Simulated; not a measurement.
Nanostructures of SiC (wurtzite, 2H): hybrid gap against semilocal gap

Plane waves, PAW; PBE and HSE06 on the PBE geometry and mesh.

Films, wires, ribbons, tubes and dots with vacuum; gaps on the k-mesh of each run; no spin-orbit coupling. All 5 runs at hand. Cells whose bonds changed on relaxing are not counted.

```csv
cut as,PBE gap g (eV),HSE06 gap (eV),fit,residual
"(10-10) film, 2 layers, bare",1.28,2.03,2.05,-0.02
"(10-10) film, 4 layers, bare",1.42,2.25,2.21,0.04
"(11-20) film, 4 layers, bare",1.64,2.43,2.46,-0.03
"(11-20) film, 2 layers, bare",2.17,3.08,3.07,0.01
```

Least squares on these 4 rows with a + b·g gives a = 0.5689, b = 1.154; the standard error (residuals over rows less coefficients) is 0.039 eV.

Question: One run of the series is withheld: (11-20) film, 6 layers, bare, PBE gap g (eV) 1.69. What does the fit predict for it, and what does the run give?

Answer: The fit gives 2.52 eV; the run gives 2.51 eV. The fit is high by 0.01 eV, a miss in the last digit.
